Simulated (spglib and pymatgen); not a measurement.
**Eu$_{3}$B$_{2}$Pt$_{7}$: one structure**

A powder of Eu3B2Pt7 is trigonal.

Simulated powder pattern, Ag Kα, λ = 0.560885 Å (kinematic, ideal powder, no thermal factors, no anomalous dispersion; the 18 strongest lines at most, above 1 %, up to 2θ = 30°):

```csv
2θ (°),I/Imax (%)
6.83,17
11.87,37
12.33,32
12.61,33
13.05,60
13.46,100
13.68,74
14.32,87
15.12,22
16.61,30
20.30,18
21.03,33
21.85,27
23.29,51
23.87,38
26.28,20
26.57,25
26.79,16
```

Q: Index the lines and give the lattice centring and cell parameters.

A: Centring R, a = b = 5.5577 Å, c = 22.9874 Å, α = β = 90.00°, γ = 120.00°. Lines: 6.83° (1 0 -1 1), 11.87° (1 0 -1 7), 12.33° (1 1 -2 3), 12.61° (0009), 13.05° (0 1 -1 8), 13.46° (0 2 -2 1), 13.68° (2 0 -2 2), 14.32° (1 1 -2 6), 15.12° (2 0 -2 5), 16.61° (0 2 -2 7), 20.30° (2 1 -3 7), 21.03° (1 2 -3 8), 21.85° (0 3 -3 6)+(3 0 -3 6), 23.29° (2 2 -4 0), 23.87° (2 0 -2 14), 26.28° (0 2 -2 16), 26.57° (2 2 -4 9), 26.79° (3 1 -4 8). The structure behind the pattern has space group R-3m, hexagonal axes (No. 166); the lines alone need not fix it.

Coordinates from mp-1102298 of the Materials Project (computed, not measured). Worked out with spglib and pymatgen to 0.01 Å.
